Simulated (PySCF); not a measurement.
Computed shifts of a molecule C2H9NOSi2, PBE/pcSseg-1 in PySCF, GIAO, gas phase, atoms alike by connectivity averaged where their shifts nearly agree, in ppm (number of nuclei): ¹⁵N: 43.0 (1). ²⁹Si: -11.9 (1), -84.1 (1). ¹³C: 70.2 (1), 18.2 (1). ¹H: 5.44 (1), 4.89 (1), 3.88 (1), 3.81 (2), 1.78 (1), 1.57 (1), 1.29 (1), 1.00 (1). References: ¹⁵N against NH3 (σ = 267.0 ppm); ²⁹Si against TMS (σ = 335.4 ppm); ¹⁷O against H2O (σ = 334.3 ppm); ¹³C against TMS (σ = 182.0 ppm); ¹H against TMS (σ = 31.49 ppm), references at their B3LYP-D3(BJ)/def2-TZVP geometries, non-relativistic. Geometry optimised at PBE0-D3(BJ)/def2-SVP. Other conformers were not sampled.

Problem. Which structure fits?
A. O[SiH2][C@@H]1NC[SiH2]1
B. O[SiH2]/N=C\C[SiH3]
C. N[Si@H]1OCC[SiH2]1
D. O[SiH]1CN([SiH3])C1

Solution. C, N[Si@H]1OCC[SiH2]1
